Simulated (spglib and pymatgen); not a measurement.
## YSi2Rh3: a form to analyse

```
CELL_PARAMETERS angstrom
     -3.56807     4.78710     2.76299
      3.56807    -4.78710     2.76299
      3.56807     4.78710    -2.76299
ATOMIC_POSITIONS crystal
  Y  0.04045 0.29045 0.75000
  Y  0.95955 0.70955 0.25000
  Si 0.38221 0.80415 0.57806
  Si 0.61779 0.19585 0.42194
  Si 0.72609 0.80415 0.92194
  Si 0.27391 0.19585 0.07806
  Rh 0.50000 0.71537 0.21537
  Rh 0.50000 0.28463 0.78463
  Rh 0.00000 0.28463 0.28463
  Rh 0.00000 0.71537 0.71537
  Rh 0.50000 0.50000 0.50000
  Rh 0.50000 0.00000 0.00000
```

Compute the reciprocal basis b1, b2, b3 (a_i·b_j = 2π δ_ij).

rows in 1/Å:
```
0.0000  0.6563  1.1370
0.8805  0.0000  1.1370
0.8805  0.6563  0.0000
```

Zone volume 1.314 Å⁻³.

How many irreducible k-points remain of a Γ-centred 5×5×5 mesh, with time reversal?

27 of 125.

Which high-symmetry points and path would a band plot use?

One answer among several that fit: the path of Hinuma et al. (seekpath, lattice type oI3): Γ–X, X–F_0, Σ_0–Γ, Γ–Λ_0, G_0–X, Γ–R, R–W, W–S, S–Γ, Γ–T, T–W.

```
point       k1       k2       k3
-----  -------  -------  -------
Γ       0.0000   0.0000   0.0000
X       0.5000  -0.5000   0.5000
F_0     0.3889  -0.3889   0.6111
Σ_0    -0.3889   0.3889   0.3889
Λ_0     0.3333   0.3333  -0.3333
G_0     0.6667  -0.3333   0.3333
R       0.0000   0.5000   0.0000
W       0.2500   0.2500   0.2500
S       0.5000   0.0000   0.0000
T       0.0000   0.0000   0.5000
```

Coordinates from mp-1102541 of the Materials Project (computed, not measured). Analysis: spglib and pymatgen, 0.01 Å.
